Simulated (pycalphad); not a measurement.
An equivalent pycalphad script:

```python
from pycalphad import Database, equilibrium, calculate, variables as v
import numpy as np
db = Database('COST507.tdb')
comps = ['CE', 'AL', 'VA']
phases = ['AL11_CEND3H', 'AL11_CEND3L', 'AL2_CEND', 'AL3_CEND', 'AL_CEND', 'AL_CEND3H', 'AL_CEND3L', 'BCC_A2', 'FCC_A1', 'LIQUID']
eq = equilibrium(db, comps, phases, {v.X('AL'): 0.1399, v.T: np.arange(1200, 399, -20), v.P: 101325, v.N: 1}, output=['HM', 'SM'])
```

All values are pycalphad results on the COST 507 light-alloy database (1999) (1 atm), not direct measurements. The database dates from 1999; later assessments differ in places, in temperatures and in the compounds included. Phase fractions are per mole of atoms. Kinetics are ignored, which matters at the lower temperatures.

Results at three of the temperatures:

```
T = 900.00 K, P = 101325 Pa, N = 1 mol of atoms
G = -79788 J/mol, H = 11249 J/mol, S = 101.15 J/(mol K)  (SER reference)
chemical potentials (J/mol): Ce -74246, Al -113862
phase             fraction      x(Ce)      x(Al)
LIQUID              1.0000     0.8601     0.1399
```

```
T = 780.00 K, P = 101325 Pa, N = 1 mol of atoms
G = -68507 J/mol, H = 891 J/mol, S = 88.97 J/(mol K)  (SER reference)
chemical potentials (J/mol): Ce -61896, Al -109157
phase             fraction      x(Ce)      x(Al)
AL_CEND3H           0.5596     0.7500     0.2500
FCC_A1              0.4404     1.0000   2.88e-10
```

```
T = 740.00 K, P = 101325 Pa, N = 1 mol of atoms
G = -64983 J/mol, H = -438 J/mol, S = 87.22 J/(mol K)  (SER reference)
chemical potentials (J/mol): Ce -58007, Al -107875
phase             fraction      x(Ce)      x(Al)
AL_CEND3H           0.5596     0.7500     0.2500
FCC_A1              0.4404     1.0000   1.28e-10
```

Changes of the phase set, refined by bisection:

```tsv
T (K)	phases above	phases below
867.1	LIQUID	FCC_A1 + LIQUID
857.5	FCC_A1 + LIQUID	AL_CEND3H + FCC_A1
523.1	AL_CEND3H + FCC_A1	AL_CEND3L + FCC_A1
```

Database names, with the compositions (at.%) that they take in these runs: AL_CEND3H: Ce 75 Al 25; AL_CEND3L: Ce 75 Al 25. FCC_A1 is fcc.
